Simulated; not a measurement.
A self-consistent single point of Rb₃TlF₆ (P1, 10 atoms in the cell) with the unnamed code.

Method: PBE0, default PAW files made with PBE (plane waves; the unnamed code).

```
CELL_PARAMETERS angstrom
      0.00000     4.75026     4.75026
      4.75026     0.00000     4.75026
      4.75026     4.75026     0.00000
ATOMIC_POSITIONS crystal
  Rb 0.74343 0.74649 0.76579
  Rb 0.25148 0.24864 0.25080
  Rb 0.50962 0.49706 0.49384
  Tl 0.00640 0.00161 0.98927
  F  0.77165 0.22831 0.21945
  F  0.22517 0.76717 0.77958
  F  0.23241 0.78190 0.22793
  F  0.77174 0.22341 0.76436
  F  0.22417 0.23284 0.77816
  F  0.76393 0.77256 0.23082
```

Reference input (self-consistent single point, DFT, PBE0, plane waves, default PAW files made with PBE): basis.ecutwfc = 420 eV; kpoints.mp_grid.grid = 2 2 2; hamiltonian.xc = pbe0; hamiltonian.pseudopotentials = {kind: paw} (the program's default PAW files); scf.occupations.method = fixed. This run's input differs from it in these lines:

Input for the unnamed code:
```diff
@@ -22,2 +22,3 @@
     grid: [2, 2, 2]
+    shift: [0.0, 0.0, 0.5]
 hamiltonian:
```

The program printed (abridged):

```
   [... inner SCF lines left out ...]
SCF 1 stopped early in 2 iterations: F = -26103.520982 eV  dr2 = 3.61e-4
Functional: x = 0.75 pbe(κ = 0.804, μ = 0.2195149727645171) + 0.25 exact, c = pbe(β = 0.06672455060314922)
Exchange kernel: α = 0.2500, full range, Wigner–Seitz truncation, v(0) = 4966.9931 eV·Å³, q-mesh 2×2×2, nearest image of the exchange supercell L = 13.44 Å, …
SCF 2 stopped early in 6 iterations: F = -26110.350004 eV  dr2 = 7.99e-6
hybrid outer 1: dexx = +4.380e-2 eV, tail = 6.17e-5 eV
   [... lines left out ...]
hybrid outer 2: dexx = +1.336e-6 eV, tail = 1.94e-8 eV, Δε = 6.06e-3 eV (about 1.27e-4 eV left of the loop's levels), ΔF = 1.52e-2 eV/Å (tail 1.48e-3)
Exchange kernel: α = 0.2500, full range, Wigner–Seitz truncation, v(0) = 4966.9931 eV·Å³, q-mesh 2×2×2, nearest image of the exchange supercell L = 13.44 Å, …
SCF 4 converged in 2 iterations: F = -26110.350333 eV  dr2 = 1.84e-10
hybrid outer 3: dexx = +6.064e-10 eV, tail = 4.66e-10 eV, Δε = 7.55e-5 eV (about 1.26e-5 eV left of the loop's levels), ΔF = 9.43e-5 eV/Å (tail 2.25e-4)
hybrid SCF converged: 3 outer / 14 inner (+2 warm-up), last move |dexx| = 6.06e-10 eV, tail = 4.66e-10 eV
Stability not checked (fock_operator)
Free energy (F): -26110.350333 eV
Frozen-core exchange: fock
Internal energy: -26110.350333 eV  (E = F + TS)
E sigma→0 (E₀):  -26110.350333 eV
Fermi energy:    -0.351715 eV
--- Forces (eV/Å), atoms counted from 1 ---
  atom   1  Rb    -0.00648411     0.02122574     0.04679828
  atom   2  Rb    -0.08426397    -0.02024876    -0.00495541
  atom   3  Rb     0.11129188    -0.13860885    -0.22004251
  atom   4  Tl     0.70223395     0.24240710    -0.78583246
   [... lines left out ...]
  atom  10  F     -0.04463774     0.00738529     0.97713738
--- Stress (GPa, compression-positive) ---
        0.322097      -0.083250      -0.024975
       -0.083250      -0.099411      -0.184419
       -0.024975      -0.184419       0.104875
  P = ⅓ Tr σ = 0.1092 GPa (1.092 kbar)
  The stress holds the Pulay correction. Without it, at fixed plane waves, as pw.x and ABINIT print it: P = -0.0692 GPa
```

The run converged, with 16 iterations in all over 4 SCF loops. Against the reference run the free energy stays essentially unchanged (within 1 meV/atom), the pressure hardly changes (0.12 to 0.11 GPa), the largest force stays at 1.081 eV/Å and the gap on the mesh goes from 6.245 to 6.839 eV.

The starting cell comes from a database of computed structures (which also holds hypothetical and non-ambient phases and stackings), without a prior relaxation at this level. Its atoms were displaced at random from the sites of space group no. 225. Spin-orbit coupling is off. Forces in this geometry exceed 1 eV/Å. The unnamed code's pressure includes its estimate of the finite-basis (Pulay) stress. Another mesh or the band path of this cell gives a smaller gap, so this value is not converged in the mesh.

Cost on one core of a shared machine: roughly 2 min.
